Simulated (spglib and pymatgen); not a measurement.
Space group Imma (No. 74); a = 5.696 Å, b = 5.712 Å, c = 8.033 Å, α = β = γ = 90.00°

```tsv
atom	site	symmetry	x	y	z
Li	4e	mm2	0.0000	0.7500	0.1208
Co	4b	2/m..	0.0000	0.0000	0.5000
Ni	4c	.2/m.	0.2500	0.2500	0.2500
O	8i	.m.	0.2766	0.2500	0.0155
O	8h	m..	0.0000	0.0297	0.2622
```

The cell is strained by +3 % along [111]; perpendicular directions and fractional coordinates are kept.

Question: Give the symmetry of the changed crystal and its independent sites.

Answer: Triclinic, point group -1 (order 2, from 8), Pearson symbol aP14. Sites in one of the equivalent settings:

Space group P-1 (No. 2); a = 5.692 Å, b = 5.735 Å, c = 5.735 Å, α = 89.38°, β = 60.49°, γ = 60.30°

| atom | site | symmetry | x | y | z |
|---|---|---|---|---|---|
| Li | 2i | 1 | 0.2500 | 0.1208 | 0.8708 |
| Co | 1e | -1 | 0.5000 | 0.5000 | 0.0000 |
| Co | 1g | -1 | 0.0000 | 0.5000 | 0.5000 |
| Ni | 1h | -1 | 0.5000 | 0.5000 | 0.5000 |
| Ni | 1b | -1 | 0.0000 | 0.0000 | 0.5000 |
| O | 2i | 1 | 0.4734 | 0.2921 | 0.2655 |
| O | 2i | 1 | 0.0266 | 0.7389 | 0.2655 |
| O | 2i | 1 | 0.4703 | 0.7378 | 0.2675 |
| O | 2i | 1 | 0.0297 | 0.7378 | 0.7080 |

Coordinates from mp-754509 of the Materials Project (computed, not measured). Analysis: spglib and pymatgen, 0.01 Å.
